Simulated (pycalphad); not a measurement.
# Effect of Sn content in Al-Sn

All values are pycalphad results on the COST 507 light-alloy database (1999) (1 atm), not direct measurements. These are 1990s assessments: newer ones move some temperatures and phases. Amounts are mole fractions of atoms.

```tsv
alloy	liquidus (°C)	first solid	solidus (°C)	phases at 177 °C
Al-28.35Sn (at.%)	591	fcc	229	fcc 0.72, bct (Sn) 0.28
Al-42.52Sn (at.%)	581	fcc	229	fcc 0.57, bct (Sn) 0.43
Al-56.7Sn (at.%)	___	fcc	229	___
Al-85.05Sn (at.%)	429	fcc	229	bct (Sn) 0.85, fcc 0.15
```

**Question.** Fill in the missing entries.

**Answer.** 
- Al-56.7Sn (at.%), liquidus (°C): 557
- Al-56.7Sn (at.%), phases at 177 °C: bct (Sn) 0.57, fcc 0.43
